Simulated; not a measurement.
Reaction: C4H5N (cyclopropanecarbonitrile, SMILES N#CC1CC1) → CN (SMILES [C]#N, doublet) + C3H5 (SMILES [CH]1CC1, doublet) (the C-C bond breaks)
Each species at its own B3LYP-D3(BJ)/def2-TZVP minimum.

Total energies in hartree. Open shells are spin-unrestricted; no spin-orbit coupling. Correlated methods leave the cores frozen. No relativity. The UHF reference of CN ([C]#N, doublet) is spin-contaminated (<S^2> up to 0.37 over the pure value in the sets run).

```csv
species,HF/cc-pVTZ,CCSD(T)/cc-pVTZ,HF/cc-pVQZ,CCSD(T)/cc-pVQZ,CCSD(T)/cc-pVDZ,CCSDT(Q)/cc-pVDZ
"1: C4H5N (cyclopropanecarbonitrile, SMILES C1(CC1)C#N)",-208.86453,-209.76482,-208.87804,-209.82469,-209.55895,-209.56189
"2: CN (SMILES [C]#N, doublet)",-92.23520,-92.56541,-92.24165,-92.58980,-92.48814,-92.49250
"3: C3H5 (SMILES [CH]1CC1, doublet)",-116.45667,-116.98652,-116.46408,-117.02016,-116.86558,-116.86718
```

Question: Work out the bond dissociation energy (electronic) in kcal/mol: take Hartree-Fock from cc-pVQZ, extrapolate the CCSD(T) correlation energy as X^-3 (X = 3, 4), and add CCSDT(Q) - CCSD(T) in cc-pVDZ. 1 hartree = 627.51 kcal/mol.

Answer: 
Species 1: correlation (64·(-0.94665) - 27·(-0.90029))/37 = -0.98048; step -0.00294; E1 = -208.87804 + (-0.98048) + (-0.00294) = -209.86146
Species 2: correlation (64·(-0.34815) - 27·(-0.33021))/37 = -0.36124; step -0.00436; E2 = -92.24165 + (-0.36124) + (-0.00436) = -92.60725
Species 3: correlation (64·(-0.55608) - 27·(-0.52985))/37 = -0.57522; step -0.00160; E3 = -116.46408 + (-0.57522) + (-0.00160) = -117.04090
-1·E1 +1·E2 +1·E3 = 0.21331 hartree = 133.9 kcal/mol.
